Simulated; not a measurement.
Input for the program: R-CCSD(T)/def2-SVP on CH4O2Pb (SMILES C[O][Pb][OH]), a point of a torsion scan. Elements past Kr take the def2 small-core potentials; no spin–orbit coupling. The run froze 12 orbitals, filled d shells among them.

Input for the program:
```yaml
crystal:
  periodic: [false, false, false]
  atoms:
    - {symbol: C, position_ang: [-1.52578620, 0.23228655, 0.54169394]}
    - {symbol: O, position_ang: [-0.39743920, 0.61705763, -0.15957579]}
    - {symbol: Pb, position_ang: [1.14396425, 0.25630331, -1.49155504]}
    - {symbol: O, position_ang: [1.58617277, -1.80749882, -1.36504559]}
    - {symbol: H, position_ang: [-2.42882992, 0.48836511, -0.02782724]}
    - {symbol: H, position_ang: [-1.56597153, 0.76227768, 1.50205953]}
    - {symbol: H, position_ang: [-1.53951473, -0.84707577, 0.74322846]}
    - {symbol: H, position_ang: [1.16128648, -2.47807534, -0.83916670]}
basis:
  gaussian:
    orbitals: def2-SVP
magnetization: {spin_polarized: false}
correlation: {method: ccsd_t, electrons: outside_noble_gas}
scf: {lower_state_search: off}
```

Predict the final total energy.

-382.2305 hartree (reference determinant -381.6019, T1 diagnostic 0.022).

How many basis functions does it have, and what does it roughly cost on one machine?

88 functions; about 5 core-seconds (a rough figure).
